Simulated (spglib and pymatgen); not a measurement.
PmEr₃ in P6₃/mmc

Space group P6₃/mmc (No. 194); a = b = 7.1976 Å, c = 5.7563 Å, α = β = 90.00°, γ = 120.00°

| atom | site | symmetry | x | y | z |
|---|---|---|---|---|---|
| Pm | 2d | -6m2 | 0.6667 | 0.3333 | 0.2500 |
| Er | 6h | mm2 | 0.1649 | 0.3299 | 0.2500 |

In the conventional cell, repeated periodically, the Pm atom at (0.6667, 0.3333, 0.2500) of the first cell is removed; no atom relaxes.

### Question
Which space group has the crystal after this change?

### Answer
Hexagonal, point group -6m2 (order 12, from 24), Pearson symbol hP7. (No energy is implied.) Sites in one of the equivalent settings:

Space group P-6m2 (No. 187); a = 7.1976 Å, b = 7.1976 Å, c = 5.7563 Å, α = 90.00°, β = 90.00°, γ = 120.00°

```json
[
 {"atom": "Pm", "site": "1d", "symmetry": "-6m2", "x": "0.3333", "y": "0.6667", "z": "0.5000"},
 {"atom": "Er", "site": "3j", "symmetry": "mm2", "x": "0.1649", "y": "0.3299", "z": "0.0000"},
 {"atom": "Er", "site": "3k", "symmetry": "mm2", "x": "0.3299", "y": "0.1649", "z": "0.5000"}
]
```

Coordinates from mp-1186568 of the Materials Project (computed, not measured). Analysis: spglib and pymatgen, 0.01 Å.
